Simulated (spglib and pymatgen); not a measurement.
The cell below is in an arbitrary setting: basis, origin, orientation and order of atoms are not standard.

```yaml
crystal:
  lattice:
    - [-5.55261, 0.00000, 0.00000]
    - [2.77630, -1.60290, 17.11695]
    - [0.00000, 3.20580, -8.55847]
  atoms:
    - { symbol: Al, position: [0.33273, 0.43790, 0.54043] }
    - { symbol: Al, position: [0.75970, 0.78658, 0.96740] }
    - { symbol: Al, position: [0.41102, 0.08922, 0.11346] }
    - { symbol: Al, position: [0.25444, 0.78658, 0.96740] }
    - { symbol: Al, position: [0.90576, 0.08922, 0.11346] }
    - { symbol: Al, position: [0.25444, 0.28132, 0.95688] }
    - { symbol: Al, position: [0.41102, 0.59448, 0.12398] }
    - { symbol: Ca, position: [0.97591, 0.72425, 0.18361] }
    - { symbol: Ca, position: [0.83273, 0.43790, 0.04043] }
    - { symbol: Ca, position: [0.68955, 0.15154, 0.89725] }
    - { symbol: Cu, position: [0.49789, 0.76822, 0.70559] }
    - { symbol: Cu, position: [0.16757, 0.10758, 0.37527] }
```

Question: What is the symmetry of this crystal? Give space group, standard cell and sites.

Answer: Trigonal, point group -3m, Pearson symbol hR12; the primitive cell holds 12 atoms. Sites, in one of the equivalent choices of origin:

Space group R-3m, hexagonal axes (No. 166); a = 5.5526 Å, b = 5.5526 Å, c = 25.6754 Å, α = 90.00°, β = 90.00°, γ = 120.00°

```
atom  site  symmetry       x       y       z
----  ----  --------  ------  ------  ------
Ca      3a       -3m  0.0000  0.0000  0.0000
Ca      6c        3m  0.0000  0.0000  0.1432
Al      3b       -3m  0.0000  0.0000  0.5000
Al     18h        .m  0.5018  0.0035  0.0765
Cu      6c        3m  0.0000  0.0000  0.3348
```

Coordinates from mp-10876 of the Materials Project (computed, not measured). By spglib and pymatgen, symprec 0.01 Å.
